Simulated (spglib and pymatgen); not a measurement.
**BaCuP2O7: one structure**

```
BaCuP2O7
1.0
    5.27707     0.00000     0.00000
   -0.72179     7.63348     0.00000
   -0.22406    -1.83592     7.45465
Ba Cu P O
2 2 4 14
Direct
  0.19320   0.77690   0.92890
  0.80680   0.22310   0.07110
  0.81970   0.35600   0.59700
  0.18030   0.64400   0.40300
  0.71320   0.80810   0.60040
  0.28680   0.19190   0.39960
  0.68900   0.73380   0.21950
  0.31100   0.26620   0.78050
  0.90730   0.66420   0.58430
  0.09270   0.33580   0.41570
  0.78700   0.96760   0.75480
  0.21300   0.03240   0.24520
  0.43670   0.72250   0.60450
  0.56330   0.27750   0.39550
  0.72840   0.87570   0.41430
  0.27160   0.12430   0.58570
  0.57400   0.37560   0.78830
  0.42600   0.62440   0.21170
  0.29870   0.15780   0.92280
  0.70130   0.84220   0.07720
  0.09030   0.38870   0.79510
  0.90970   0.61130   0.20490
```

**Question.** Compute the reciprocal basis b1, b2, b3 (a_i·b_j = 2π δ_ij).

**Answer.** rows in 1/Å:
```
1.1907  0.1126  0.0635
0.0000  0.8231  0.2027
0.0000  0.0000  0.8429
```

Zone volume 0.8260 Å⁻³.

**Question.** Reduce the Γ-centred 6×6×6 Monkhorst–Pack mesh by symmetry and time reversal: how many points are left?

**Answer.** 112 of 216.

The structure is the DFT-relaxed one (GGA, GGA+U or r2SCAN) of Materials Project entry mp-8851. Worked out with spglib and pymatgen to 0.01 Å.
